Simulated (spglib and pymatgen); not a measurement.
**Sr4Bi3 in I-43d**

Space group I-43d (No. 220); a = b = c = 10.187 Å, α = β = γ = 90.00°

| atom | site | symmetry | x | y | z |
|---|---|---|---|---|---|
| Sr | 16c | .3. | 0.0727 | 0.0727 | 0.0727 |
| Bi | 12a | -4.. | 0.0000 | 0.2500 | 0.3750 |

Task: Decompose the zone-centre vibrations into irreducible representations and say which are IR or Raman active.

Result: Point group -43m, 14 atoms in the primitive cell, 42 modes. Γ = A1 + 2A2 + 3E + 5T1 + 6T2. Acoustic: T2. IR active: 5T2. Raman active: A1 + 3E + 5T2. Silent: 2A2 + 5T1. (Labels as in phonopy's character tables, standard setting.)

Task: Can this crystal be polar, piezoelectric or chiral, and how many independent tensor components has it?

Result: 
| Item | Value |
|---|---|
| Point group | -43m |
| Centre of inversion | no |
| Chiral (Sohncke) group | no |
| Spontaneous polarisation | forbidden |
| Dielectric tensor | 1 independent; non-zero ε11, ε22, ε33 |
| Piezoelectric tensor | 1 independent; non-zero d14, d25, d36 |
| Elastic tensor | 3 independent; non-zero C11, C12, C13, C22, C23, C33, C44, C55, C66 |

(Cartesian frame: a along x, b in the xy plane; Voigt indices.)

Structure: Materials Project mp-30893, relaxed with DFT. Analysis: spglib and pymatgen, 0.01 Å.
